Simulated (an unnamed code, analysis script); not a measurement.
## SrCo2As2: how near to magnetism

Wanted: E(M), the field that holds each moment, and the spin susceptibility of SrCo2As2.

Program: the unnamed code. Level of theory: PBE, PAW set soft_2. Results are calculated unless marked as measured.

## (1) Starting point

The structure is tetragonal, space group I4/mmm (No. 139). The conventional cell has a = 3.982 Å, b = 3.982 Å, c = 11.449 Å, α = 90.00°, β = 90.00°, γ = 90.00°. Sr has 8 As at 3.29 Å and 8 Co at 3.49 Å nearest. Nearest to Co lie 4 As at 2.30 Å and 4 Co at 2.82 Å and 4 Sr at 3.49 Å. Nearest to As lie 4 Co at 2.30 Å and 4 Sr at 3.29 Å. Farther neighbours are not listed.

The cell comes from the Materials Project, a database of computed structures, and the real compound, where it exists, may take another one.

The cell of this run holds 5 atoms, 2 of them with a starting moment; values «a cell» refer to the cell of the run in question.

## (2) Starting state

A collinear run comes first: it shows whether moments survive, and how large they are.

Input file input.yaml:

```yaml
crystal:
  lattice:
    - [-1.9907572976, 1.9907572976, 5.7243631815]
    - [1.9907572976, -1.9907572976, 5.7243631815]
    - [1.9907572976, 1.9907572976, -5.7243631815]
  atoms:
    - { symbol: Sr, position: [0.0, 0.0, 0.0] }
    - { symbol: Co, position: [0.75, 0.25, 0.5], spin: 2.0 }
    - { symbol: Co, position: [0.25, 0.75, 0.5], spin: 2.0 }
    - { symbol: As, position: [0.35135471, 0.35135471, 0.0] }
    - { symbol: As, position: [0.64864529, 0.64864529, 0.0] }
magnetization:
  spin_polarized: true
kpoints:
  mp_grid: { grid: [12, 12, 12] }
hamiltonian:
  xc: pbe
scf:
  occupations: { method: fermi_dirac, width: 0.05 }
  max_iter: 120
  convergence: { dr2_threshold: 1.0e-08 }
output:
  write_density: true
  write_potential: true
  elf: true
  volumetric_format: npy
```

Started as:

```sh
dft run input.yaml --threads 1 --pin off --max-ram 2560MiB --backend cpu --events-out ev --progress --plain --runs-dir out
```

Numbers of over 12 decimals in the logs are rounded to 6 here.

What it wrote:

```text
Engine: dft, aarch64-unknown-linux-gnu
Pseudopotentials: kind: paw
Pseudopotential: Sr, paw, valence charge 10, recommended cutoff 420 eV (normal), Sr.paw
Pseudopotential: Co, paw, valence charge 17, recommended cutoff 420 eV (normal), Co.paw
Pseudopotential: As, paw, valence charge 15, recommended cutoff 420 eV (normal), As.paw
Functional definition: PBE
  parameter kappa = 0.804
  parameter beta = 0.066725
  exchange = pbe_x(kappa = kappa, mu = beta*pi^2/3)
  correlation = pbe_c(beta = beta)
Crystal: 5 atoms, lattice volume = 90.745 Å³
Basis set: ecut = 420 eV, 1807 PW (Γ)
Bands: 47, of which v1, the nominal top of the filled ones, is band 37 counted from 1 (36 counted from 0)
Symmetry: 16 space group operations
Space group: I4/mmm (ITA 139), of the structure as read, at distance tolerance 4.5e-5 Å
Magnetic group: BNS 139.531 (UNI 1191), of the structure as read, at distance tolerance 4.5e-5 Å
k-points: 163 of 1728
Non-local potential: Sr, projectors of the file, l = 0: 3, l = 1: 2, l = 2: 2
Non-local potential: Co, projectors of the file, l = 0: 3, l = 1: 2, l = 2: 3, l = 3: 1
Non-local potential: As, projectors of the file, l = 0: 2, l = 1: 2, l = 2: 3, l = 3: 1
PAW form: soft (Blöchl's): semilocal exchange-correlation on the pseudo side does not see the compensation charge
PAW one-centre angular grid: Sr, 110 points (default); XC on 64 Gauss nodes
PAW one-centre angular grid: Co, 590 points (default); XC on 64 Gauss nodes
PAW one-centre angular grid: As, 590 points (default); XC on 64 Gauss nodes
Initial density: superposition of atomic densities (chi_scale 0.1, normalization cell, long waves kept (reshape's long-wave potential 0.01 eV rms))
Starting moments: Σ|m| = 4 μB on 2 of 5 sites
Initial wavefunctions: pseudopotential atomic-orbital guess
Functional: x = pbe(κ = 0.804, μ = 0.219515), c = pbe(β = 0.066725)
SCF iter   1: F=—  HF=-23512.285795 eV  |F-HF|=—  |Δ(HF+E_count)|=         —  Δρ=1.19e-1 (↑1.19e-1 ↓2.20e-2)  dr2=1.12e1  dr2_m=3.07e0  M=1.881 μB ∫|m|=2.200 μB  β_m=0.30  ethr=3.10e-3  ⟨swp⟩=7.4  Hψ=65926  notcnv=0  defer=25
Mixer restart at iter 1: flushing history
preconditioner: auto → Kerker (q_TF=auto, 2.637 Å⁻¹)  [metal: Δε(μ)=0.002 eV  Ē_g=9.470 eV  σ=0.050 eV  W_gap=0.01  n_scr=32 (ndim 8)  ℏωp=23.4 eV  f_vac=0.000  D(μ)=6.63/eV (n_scr^D=78)]
spin=Collinear: Kerker preconditioning applied to the charge; magnetization (m = ρ↑ − ρ↓) channel mixes plain (no charge-response kernel on spin).
SCF iter   2: F=—  HF=-23508.955714 eV  |F-HF|=—  |Δ(HF+E_count)|=    3.33e0  Δρ=5.13e-2 (↑4.66e-2 ↓5.13e-2)  dr2=8.17e-1  dr2_m=1.86e0  M=1.771 μB ∫|m|=2.025 μB  β_m=0.38  ethr=3.10e-3  ⟨swp⟩=2.8  Hψ=33659  notcnv=0  defer=651
SCF iter   3: F=—  HF=-23510.136337 eV  |F-HF|=—  |Δ(HF+E_count)|=    1.18e0  Δρ=4.70e-2 (↑3.29e-2 ↓4.70e-2)  dr2=4.38e-1  dr2_m=1.26e0  M=1.487 μB ∫|m|=1.710 μB  β_m=0.42  ethr=1.10e-3  ⟨swp⟩=2.3  Hψ=23605  notcnv=0  defer=664
SCF iter   4: F=—  HF=-23511.407596 eV  |F-HF|=—  |Δ(HF+E_count)|=    1.27e0  Δρ=3.31e-2 (↑6.11e-3 ↓3.31e-2)  dr2=7.91e-1  dr2_m=2.67e-1  M=1.278 μB ∫|m|=1.430 μB  β_m=0.64  ethr=5.91e-4  ⟨swp⟩=3.0  Hψ=26740  notcnv=0  defer=672
SCF iter   5: F=—  HF=-23511.814984 eV  |F-HF|=—  |Δ(HF+E_count)|=   4.07e-1  Δρ=5.51e-3 (↑5.51e-3 ↓3.72e-3)  dr2=4.10e-2  dr2_m=1.24e-3  M=1.131 μB ∫|m|=1.240 μB  β_m=0.82  ethr=5.91e-4  ⟨swp⟩=3.0  Hψ=33217  notcnv=0  defer=672
SCF iter   6: F=—  HF=-23511.814334 eV  |F-HF|=—  |Δ(HF+E_count)|=   6.50e-4  Δρ=2.74e-3 (↑2.74e-3 ↓1.91e-3)  dr2=1.19e-2  dr2_m=2.13e-4  M=1.131 μB ∫|m|=1.241 μB  β_m=0.85  ethr=5.55e-5  ⟨swp⟩=2.1  Hψ=29578  notcnv=0  defer=664
SCF iter   7: F=—  HF=-23511.811619 eV  |F-HF|=—  |Δ(HF+E_count)|=   2.71e-3  Δρ=1.53e-3 (↑9.66e-4 ↓1.53e-3)  dr2=4.44e-3  dr2_m=9.15e-5  M=1.136 μB ∫|m|=1.247 μB  β_m=0.84  ethr=1.60e-5  ⟨swp⟩=2.0  Hψ=29922  notcnv=0  defer=674
SCF iter   8: F=—  HF=-23511.811281 eV  |F-HF|=—  |Δ(HF+E_count)|=   3.39e-4  Δρ=6.40e-4 (↑1.73e-4 ↓6.40e-4)  dr2=6.96e-4  dr2_m=6.59e-5  M=1.133 μB ∫|m|=1.243 μB  β_m=0.92  ethr=6.00e-6  ⟨swp⟩=1.6  Hψ=16003  notcnv=0  defer=674
SCF iter   9: F=—  HF=-23511.811250 eV  |F-HF|=—  |Δ(HF+E_count)|=   3.04e-5  Δρ=2.31e-4 (↑2.31e-4 ↓9.63e-5)  dr2=8.36e-5  dr2_m=7.11e-6  M=1.130 μB ∫|m|=1.240 μB  β_m=0.96  ethr=9.40e-7  ⟨swp⟩=2.0  Hψ=17417  notcnv=0  defer=675
SCF iter  10: F=—  HF=-23511.811237 eV  |F-HF|=—  |Δ(HF+E_count)|=   1.28e-5  Δρ=5.43e-5 (↑2.48e-5 ↓5.43e-5)  dr2=2.01e-6  dr2_m=1.02e-6  M=1.130 μB ∫|m|=1.240 μB  β_m=0.96  ethr=1.13e-7  ⟨swp⟩=2.0  Hψ=19324  notcnv=0  defer=677
SCF iter  11: F=—  HF=-23511.811237 eV  |F-HF|=—  |Δ(HF+E_count)|=   1.24e-7  Δρ=4.79e-5 (↑4.79e-5 ↓4.30e-5)  dr2=6.86e-6  dr2_m=7.56e-9  M=1.130 μB ∫|m|=1.240 μB  β_m=0.96  ethr=2.71e-9  ⟨swp⟩=2.1  Hψ=27488  notcnv=0  defer=677
SCF iter  12: F=—  HF=-23511.811237 eV  |F-HF|=—  |Δ(HF+E_count)|=   7.52e-8  Δρ=2.10e-5 (↑2.10e-5 ↓1.99e-5)  dr2=9.01e-7  dr2_m=4.59e-10  M=1.130 μB ∫|m|=1.240 μB  β_m=0.82  ethr=2.71e-9  ⟨swp⟩=2.0  Hψ=27514  notcnv=0  defer=677
SCF iter  13: F=—  HF=-23511.811237 eV  |F-HF|=—  |Δ(HF+E_count)|=   1.59e-7  Δρ=1.86e-6 (↑1.86e-6 ↓1.86e-6)  dr2=2.23e-8  dr2_m=1.81e-11  M=1.130 μB ∫|m|=1.240 μB  β_m=0.89  ethr=1.22e-9  ⟨swp⟩=2.0  Hψ=18751  notcnv=0  defer=677
SCF iter  14: F=—  HF=-23511.811237 eV  |F-HF|=—  |Δ(HF+E_count)|=   2.87e-9  Δρ=2.56e-6 (↑2.56e-6 ↓2.45e-6)  dr2=1.88e-8  dr2_m=6.80e-12  M=1.130 μB ∫|m|=1.240 μB  β_m=0.91  ethr=3.02e-11  ⟨swp⟩=2.0  Hψ=21048  notcnv=0  defer=677
SCF iter  15: F=-23511.811237 eV  HF=-23511.811237 eV  |F-HF|=3.11e-9  |Δ(HF+E_count)|=  7.42e-10  Δρ=1.07e-6 (↑1.05e-6 ↓1.07e-6)  dr2=3.56e-9  dr2_m=1.65e-12  M=1.130 μB ∫|m|=1.240 μB  ethr=1.35e-11  ⟨swp⟩=8.0  Hψ=44416  notcnv=0
SCF 1 converged in 15 iterations: F = -23511.811237 eV  dr2 = 3.56e-9
  greatest PAW one-centre occupation: 1.001 electrons in one spin orbital (limit 2), on the Co atom at site 2 (counted from 0), in its partial waves of l = 1
SCF converged after 15 iterations
Magnetization: 1.1298 μB (37.5649 up, 36.4351 down)
Absolute magnetization: 1.2406 μB (∫|ρ↑−ρ↓|, with the PAW one-centre terms)
Spin contamination: 0.0317 ħ² per cell (⟨S²⟩ above its minimum at these occupations)
Per-site moments (μB) at R_I (Å): [(0.011308, 1.357015), (0.552344, 0.950506), (0.552344, 0.950506), (0.000548528, 0.950506), (0.000548528, 0.950506)]
Free energy (F): -23511.811237 eV
Harris-Foulkes:  -23511.811237 eV  (|F-HF|=3.11e-9)
Internal energy: -23511.786884 eV  (E = F + TS)
E sigma→0 (E₀):  -23511.799060 eV
Entropy (-TS):   -0.024354 eV (-4.871 meV/atom)
Fermi energy:    13.023859 eV
--- Per-component energies (eV) ---
  E_band       = -1116.161965
  E_kinetic    = 1366.644740
  E_local      = -13060.994543  (includes V_loc(G=0)·N_el)
  E_nonlocal   = -219.640650
  E_hartree    = 6050.735966
  E_xc         = -651.754364
  E_vxc        = -733.871070  (∫ρ·V_xc dr)
  E_paw        = -9404.374374  (= ΣΔE_a)
  E_vpaw       = -569.779544  (= ΣTr[D̂ρ^β])
  E_aug_tail   = 0.000225  (compensation charges beyond the density's cutoff)
  E_ewald      = -7592.403884
  E_smearing   = -0.024354  (= −TS)
  E_closure    = -0.000000  (closes the sum)
  Σ components = -23511.811237   (vs F -23511.811237, Δ=0.00e0)
--- Band table (eV; the first three rows and the last of 326) ---
  k-point 0 ↑: bands = [... 33 lower, 11.8823, 12.1336, 12.1336, 12.1594, 13.7699, 14.9815, 14.9815, 15.6374, ... 6 higher]
  k-point 1 ↑: bands = [... 33 lower, 11.8170, 11.8684, 12.0436, 12.3950, 13.5495, 14.3216, 15.3811, 16.1249, ... 6 higher]
  k-point 2 ↑: bands = [... 33 lower, 11.6883, 11.6954, 11.8233, 12.5241, 13.2033, 13.6691, 15.7255, 16.1860, ... 6 higher]
  k-point 162 ↓: bands = [... 33 lower, 12.6099, 12.6099, 12.8875, 13.2546, 13.3054, 14.4862, 15.4206, 15.4206, ... 6 higher]
```

It took 2.6 min on 1 thread of Arm Neoverse V1, shared host; peak memory 1.1 GiB.

In the SCF lines HF is the Harris–Foulkes energy and dr2 the Hartree energy of the density residual, in eV; the loop may stop once dr2 is under the threshold and the program's other checks hold. Hψ counts applications of the Hamiltonian.

Spin moment in the atom's sphere by atom:

| atom | spin moment in the atom's sphere (μB) |
| --- | --- |
| Sr1 | 0.011 |
| Co2 | 0.552 |
| Co3 | 0.552 |
| As4 | 0.001 |
| As5 | 0.001 |

Tables count atoms from 1; parts of the log count from 0.

The run ends ferromagnetic, with a net moment of 1.13 μB a cell. Only this order was typed.

Spin density in the ac plane of the conventional cell at fractional y = 0.000, with atoms of Sr and Co and As within 0.2 Å of it.

Ten even steps from '0' (0.0 e/Å³) to '9' (1.4 e/Å³), each cell a mean:
```
00000000000000
00000000000000
00000000000000
00000000000000
00000000000000
00000169300000
00000035100000
00000000000000
00000000000000
00000000000000
00000000000000
00000000000000
00000000000000
00000000000000
00000000000000
00000000000000
00000000000000
00000169300000
00000035100000
00000000000000
00000000000000
00000000000000
00000000000000
00000000000000
```
Columns run along a (4.0 Å), rows up along c (11.4 Å), edges of the conventional cell, whose origin can differ from the input's. Atoms in or near the plane, at fractional coordinates: Sr at (0.00, 0.00), Co at (0.50, 0.75), Co at (0.50, 0.25), As at (0.00, 0.35), As at (0.00, 0.65).

Valence density in the ac plane of the conventional cell at fractional y = 0.000, with atoms of Sr and Co and As within 0.2 Å of it. It is the smooth field of the valence electrons, not physical close to the nuclei.

Values in e/Å³, 24 rows by 14 columns, each cell a mean:
```
 2  2  2  1  0  0  0  0  0  0  0  1  2  2
 1  1  1  0  0  0  0  0  0  0  0  0  1  1
 0  0  0  0  0  0  0  0  0  0  0  0  0  0
 0  0  0  0  0  0  0  0  0  0  0  0  0  0
 0  0  0  0  0  1  3  4  2  1  0  0  0  0
 0  0  0  0  1  6 25 37 16  3  1  0  0  0
 1  1  1  1  1  4 15 22 10  2  1  0  1  1
14  7  2  1  1  1  1  2  1  1  1  1  3 10
25 12  3  1  0  0  0  0  0  0  0  1  5 18
 5  3  1  0  0  0  0  0  0  0  0  1  1  4
 0  0  0  0  0  0  0  0  0  0  0  0  0  0
 0  0  0  0  0  0  0  0  0  0  0  0  0  0
 0  0  0  0  0  0  0  0  0  0  0  0  0  0
 1  1  0  0  0  0  0  0  0  0  0  0  0  1
11  6  2  0  0  0  0  0  0  0  0  1  3  8
27 13  3  1  0  0  0  0  0  0  0  1  6 19
 7  3  1  1  1  1  3  4  2  1  1  1  2  5
 0  0  0  0  1  7 25 37 16  3  1  0  0  0
 0  0  0  0  1  4 15 22 10  2  0  0  0  0
 0  0  0  0  0  1  1  2  1  0  0  0  0  0
 0  0  0  0  0  0  0  0  0  0  0  0  0  0
 0  0  0  0  0  0  0  0  0  0  0  0  0  0
 2  2  1  0  0  0  0  0  0  0  0  1  1  2
 2  3  2  1  0  0  0  0  0  0  0  1  2  2
```
Columns run along a (4.0 Å), rows up along c (11.4 Å), edges of the conventional cell, whose origin can differ from the input's. Atoms in or near the plane, at fractional coordinates: Sr at (0.00, 0.00), Co at (0.50, 0.75), Co at (0.50, 0.25), As at (0.00, 0.35), As at (0.00, 0.65).

ELF in the ac plane of the conventional cell at fractional y = 0.000, with atoms of Sr and Co and As within 0.2 Å of it. It is the smooth field of the valence electrons, not physical close to the nuclei.

Ten even steps from '0' (0.04) to '9' (0.92), each cell a mean:
```
47872000004886
87620011001478
21101122210012
00011111111100
11111234311111
33312599731233
55532478632455
23553222224642
22565322246642
56676422356765
76654211124666
33321000001233
55432100012345
77765311235677
34676422356654
22565321236641
34553234323553
55422599732355
33211478631223
11111122211111
00011222211000
43200122110134
88841000002688
26882000005884
```
Columns run along a (4.0 Å), rows up along c (11.4 Å), edges of the conventional cell, whose origin can differ from the input's. Atoms in or near the plane, at fractional coordinates: Sr at (0.00, 0.00), Co at (0.50, 0.75), Co at (0.50, 0.25), As at (0.00, 0.35), As at (0.00, 0.65).

## (3) The same state on a denser mesh

Levels at the Fermi energy are partly filled, so moments and energy differences can hang on the k-mesh, and the state is solved again on a denser one.

input.yaml, the sections that differ from step 2:

```yaml
crystal:
  lattice:
    - [-1.9907572976, 1.9907572976, 5.7243631815]
    - [1.9907572976, -1.9907572976, 5.7243631815]
    - [1.9907572976, 1.9907572976, -5.7243631815]
  atoms:
    - { symbol: Sr, position: [0.0, 0.0, 0.0] }
    - { symbol: Co, position: [0.75, 0.25, 0.5], spin: 0.55 }
    - { symbol: Co, position: [0.25, 0.75, 0.5], spin: 0.55 }
    - { symbol: As, position: [0.35135471, 0.35135471, 0.0] }
    - { symbol: As, position: [0.64864529, 0.64864529, 0.0] }
kpoints:
  mp_grid: { grid: [14, 14, 14] }
basis:
  ecutwfc: 420.0
checkpoint:
  read: start
  write: ck
  compress: false
  write_wavefunctions: false
  write_every: 100000
# magnetization, hamiltonian, scf: as in step 2
# output: removed
```

Started as:

```sh
dft run input.yaml --threads 2 --pin off --max-ram 5120MiB --backend cpu --events-out ev --progress --plain --runs-dir out
```

What it wrote:

```text
[...]
Absolute magnetization: 1.2608 μB (∫|ρ↑−ρ↓|, with the PAW one-centre terms)
[...]
Per-site moments (μB) at R_I (Å): [(0.011446, 1.357015), (0.560951, 0.950506), (0.560951, 0.950506), (0.0018895, 0.950506), (0.0018895, 0.950506)]
Free energy (F): -23511.810645 eV
[...]
Internal energy: -23511.785730 eV  (E = F + TS)
E sigma→0 (E₀):  -23511.798188 eV
Entropy (-TS):   -0.024916 eV (-4.983 meV/atom)
Fermi energy:    13.024360 eV
[...]
[key lines of the parts left out:]
SCF converged after 8 iterations
Magnetization: 1.1539 μB (37.5769 up, 36.4231 down)
```

It took 62 s on 2 threads; peak memory 1.4 GiB.

Spin moment in the atom's sphere by atom:

| atom | spin moment in the atom's sphere (μB) |
| --- | --- |
| Sr1 | 0.011 |
| Co2 | 0.561 |
| Co3 | 0.561 |
| As4 | 0.002 |
| As5 | 0.002 |

The run ends ferromagnetic, with a net moment of 1.15 μB a cell, against 1.13 μB on the first mesh.

## (4) The non-magnetic reference

The state without spin is the zero of E(M).

input.yaml, the sections that differ from step 3:

```yaml
crystal:
  lattice:
    - [-1.9907572976, 1.9907572976, 5.7243631815]
    - [1.9907572976, -1.9907572976, 5.7243631815]
    - [1.9907572976, 1.9907572976, -5.7243631815]
  atoms:
    - { symbol: Sr, position: [0.0, 0.0, 0.0] }
    - { symbol: Co, position: [0.75, 0.25, 0.5] }
    - { symbol: Co, position: [0.25, 0.75, 0.5] }
    - { symbol: As, position: [0.35135471, 0.35135471, 0.0] }
    - { symbol: As, position: [0.64864529, 0.64864529, 0.0] }
# kpoints, hamiltonian, scf, basis: as in step 3
# magnetization: removed
# checkpoint: removed
```

Started as:

```sh
dft run input.yaml --threads 1 --pin off --max-ram 2560MiB --backend cpu --events-out ev --progress --plain --runs-dir out
```

What it wrote:

```text
basis.fft_grid_basis auto: the FFT boxes are laid along the combinations [[1, 0, 1], [0, 1, 1], [0, 0, 1]] of the cell's own vectors, 3.982, 3.982 and 6.379 Å long. The dense box has 27×27×45 points. Along the cell's own vectors, as sized, it would have 45×45×45, 2.78 times as many. Of the 16 symmetry operations that the crystal satisfies within crystal.symmetry.tolerance (time reversal apart; of a slab, those that k [...]
[...]
Crystal: 5 atoms, lattice volume = 90.745 Å³
Basis set: ecut = 420 eV, 1807 PW (Γ), FFT grids on a1+a3, a2+a3, a3
Bands: 42, of which v1, the nominal top of the filled ones, is band 37 counted from 1 (36 counted from 0)
Symmetry: 16 space group operations
[...]
k-points: 244 of 2744
[...]
SCF iter   1: F=—  HF=-23511.738096 eV  |F-HF|=—  |Δ(HF+E_count)|=         —  Δρ=4.68e-3  dr2=2.06e-2  ethr=1.77e-3  ⟨swp⟩=7.6  Hψ=42201  notcnv=0
[...]
SCF iter  10: F=-23511.741787 eV  HF=-23511.741787 eV  |F-HF|=2.40e-9  |Δ(HF+E_count)|=   1.37e-9  Δρ=1.67e-6  dr2=2.41e-9  ethr=1.35e-11  ⟨swp⟩=1.0  Hψ=22502  notcnv=0
SCF 1 converged in 10 iterations: F = -23511.741787 eV  dr2 = 2.41e-9
[...]
SCF converged after 10 iterations
Free energy (F): -23511.741787 eV
[...]
Internal energy: -23511.689310 eV  (E = F + TS)
E sigma→0 (E₀):  -23511.715549 eV
Entropy (-TS):   -0.052478 eV (-10.496 meV/atom)
Fermi energy:    13.054743 eV
[...]
```

It took 55 s on 1 thread; peak memory 0.79 GiB.

The free collinear run lies 68.9 meV below it.

## (5) Without spin, levels printed

Edit input.yaml of step 4 so:

```diff
@@ -21 +21,3 @@
   ecutwfc: 420.0
+output:
+  eigenvalues: true
```

What it wrote:

```text
[...]
Crystal: 5 atoms, lattice volume = 90.745 Å³
Basis set: ecut = 420 eV, 1807 PW (Γ), FFT grids on a1+a3, a2+a3, a3
Bands: 45, of which v1, the nominal top of the filled ones, is band 37 counted from 1 (36 counted from 0)
Symmetry: 16 space group operations
[...]
k-points: 244 of 2744
[...]
--- Band table (eV; the first three rows and the last of 244) ---
  k-point 0: bands = [... 33 lower, 12.0866, 12.3101, 12.3101, 12.7399, 13.7991, 15.0943, 15.0943, 15.6533, ... 4 higher]
  k-point 1: bands = [... 33 lower, 12.0365, 12.1953, 12.2422, 12.8364, 13.6498, 14.5506, 15.3803, 16.1813, ... 4 higher]
  k-point 2: bands = [... 33 lower, 11.9382, 12.0169, 12.0682, 12.9492, 13.3853, 13.9680, 15.9259, 16.0090, ... 4 higher]
  k-point 243: bands = [... 33 lower, 12.4464, 12.4464, 12.7399, 12.8613, 13.1305, 14.3587, 15.3096, 15.3096, ... 4 higher]
[key lines of the parts left out:]
SCF converged after 10 iterations
Free energy (F): -23511.741787 eV
Fermi energy:    13.054745 eV
```

Elapsed: 60 s, on 1 thread; peak memory 0.83 GiB.

## (6) Total moment fixed at 0.333 μB

Two Fermi levels, one a spin, hold the total moment exactly, which reaches states that a free run would leave.

input.yaml, the sections that differ from step 5:

```yaml
crystal:
  lattice:
    - [-1.9907572976, 1.9907572976, 5.7243631815]
    - [1.9907572976, -1.9907572976, 5.7243631815]
    - [1.9907572976, 1.9907572976, -5.7243631815]
  atoms:
    - { symbol: Sr, position: [0.0, 0.0, 0.0] }
    - { symbol: Co, position: [0.75, 0.25, 0.5], spin: 0.1665 }
    - { symbol: Co, position: [0.25, 0.75, 0.5], spin: 0.1665 }
    - { symbol: As, position: [0.35135471, 0.35135471, 0.0] }
    - { symbol: As, position: [0.64864529, 0.64864529, 0.0] }
magnetization:
  spin_polarized: true
  initial_magnetization: 0.333
  spin_locking: { lock_magnetization: hard }
# kpoints, hamiltonian, scf, basis: as in step 5
# output: removed
```

What it wrote:

```text
[...]
Crystal: 5 atoms, lattice volume = 90.745 Å³
Basis set: ecut = 420 eV, 1807 PW (Γ), FFT grids on a1+a3, a2+a3, a3
Bands: 45, of which v1, the nominal top of the filled ones, is band 37 counted from 1 (36 counted from 0)
Symmetry: 16 space group operations
[...]
k-points: 244 of 2744
[...]
Starting moments: Σ|m| = 0.333 μB on 2 of 5 sites
[...]
SCF iter   1: F=—  HF=-23511.993641 eV  |F-HF|=—  |Δ(HF+E_count)|=         —  Δρ=6.25e-2 (↑6.25e-2 ↓6.22e-2)  dr2=1.18e1  dr2_m=9.81e-4  M=0.333 μB ∫|m|=0.351 μB  β_m=0.30  ethr=3.10e-3  ⟨swp⟩=7.6  Hψ=93899  notcnv=0  defer=28
[...]
SCF iter  15: F=-23511.758288 eV  HF=-23511.758288 eV  |F-HF|=1.06e-9  |Δ(HF+E_count)|=  1.56e-10  Δρ=5.68e-7 (↑4.43e-7 ↓5.68e-7)  dr2=1.25e-9  dr2_m=4.23e-12  M=0.333 μB ∫|m|=0.582 μB  ethr=1.33e-11  ⟨swp⟩=1.0  Hψ=52779  notcnv=0
SCF 1 converged in 15 iterations: F = -23511.758288 eV  dr2 = 1.25e-9
[...]
SCF converged after 15 iterations
Stability checked in part: among states of this total moment the steps that led to this state did not find it unstable. No probe was made; neither looks for a lower state of another moment (fixed_total_moment; see scf.lower_state_search)
Magnetization: 0.3330 μB (37.1665 up, 36.8335 down)
Absolute magnetization: 0.5814 μB (∫|ρ↑−ρ↓|, with the PAW one-centre terms)
[...]
Per-site moments (μB) at R_I (Å): [(-0.015683, 1.357015), (0.224509, 0.950506), (0.224509, 0.950506), (-0.00749734, 0.950506), (-0.00749734, 0.950506)]
Free energy (F): -23511.758288 eV
[...]
Internal energy: -23511.716129 eV  (E = F + TS)
E sigma→0 (E₀):  -23511.737208 eV
Entropy (-TS):   -0.042160 eV (-8.432 meV/atom)
Fermi energy:    13.055696 (↑ 12.970541, ↓ 13.140852) eV
[...]
```

Wall time 3 min (1 thread); peak memory 1.4 GiB.

The energy is -16.5 meV from the state without spin, and the largest site carries 0.225 μB.

(Continued in part 2 of 2.)

[Logs and program files are shortened in this print: banners, set-up blocks, solver, clock and traceback lines can be left out without a mark of their own.]

[Logs are printed without paths, hosts, clocks, repeated set-up lines and the standing remarks that a program may print on its own settings, such as how far it seeks lower states.]

[Hosts, paths, dates, database ids (printed as entryN), source tags and the programs' standing remarks are cut or masked in the printed files.]
